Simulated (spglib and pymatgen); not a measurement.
Space group Amm2 (No. 38); a = 8.2789 Å, b = 5.0865 Å, c = 8.8617 Å, α = β = γ = 90.00°

```csv
atom,site,symmetry,x,y,z
Hf,4c,.m.,0.1817,0.0000,0.6672
Hf,4c,.m.,0.2949,0.0000,0.3369
Al,2a,mm2,0.0000,0.0000,0.1669
Al,4e,m..,0.5000,0.2484,0.0829
Al,2b,mm2,0.5000,0.5000,0.3338
Fe,4c,.m.,0.2453,0.0000,0.9970
Fe,4d,m..,0.0000,0.2507,0.4155
```

Task: List the spots of the zero-order Laue zone for the beam along [101].

Result: one of each Friedel pair, out to 0.79 1/Å (kinematic intensities, thin crystal, no double diffraction; above 0.5 % of the strongest):

```json
[
 {"hkl": "1 1 -1", "g (1/Å)": "0.257", "d (Å)": "3.893", "I (%)": "3.0"},
 {"hkl": "1 -1 -1", "g (1/Å)": "0.257", "d (Å)": "3.893", "I (%)": "3.0"},
 {"hkl": "2 0 -2", "g (1/Å)": "0.331", "d (Å)": "3.025", "I (%)": "6.5"},
 {"hkl": "020", "g (1/Å)": "0.393", "d (Å)": "2.543", "I (%)": "100"},
 {"hkl": "2 2 -2", "g (1/Å)": "0.514", "d (Å)": "1.947", "I (%)": "4.8"},
 {"hkl": "2 -2 -2", "g (1/Å)": "0.514", "d (Å)": "1.947", "I (%)": "4.8"},
 {"hkl": "3 1 -3", "g (1/Å)": "0.533", "d (Å)": "1.875", "I (%)": "1.0"},
 {"hkl": "3 -1 -3", "g (1/Å)": "0.533", "d (Å)": "1.875", "I (%)": "1.0"},
 {"hkl": "1 3 -1", "g (1/Å)": "0.613", "d (Å)": "1.633", "I (%)": "1.5"},
 {"hkl": "1 -3 -1", "g (1/Å)": "0.613", "d (Å)": "1.633", "I (%)": "1.5"},
 {"hkl": "4 0 -4", "g (1/Å)": "0.661", "d (Å)": "1.512", "I (%)": "1.1"},
 {"hkl": "4 2 -4", "g (1/Å)": "0.769", "d (Å)": "1.300", "I (%)": "5.9"},
 {"hkl": "4 -2 -4", "g (1/Å)": "0.769", "d (Å)": "1.300", "I (%)": "5.9"},
 {"hkl": "3 3 -3", "g (1/Å)": "0.771", "d (Å)": "1.298", "I (%)": "0.5"},
 {"hkl": "3 -3 -3", "g (1/Å)": "0.771", "d (Å)": "1.298", "I (%)": "0.5"},
 {"hkl": "040", "g (1/Å)": "0.786", "d (Å)": "1.272", "I (%)": "93"}
]
```

The structure is the DFT-relaxed one (GGA, GGA+U or r2SCAN) of Materials Project entry mp-1224488. Analysis: spglib and pymatgen, 0.01 Å.
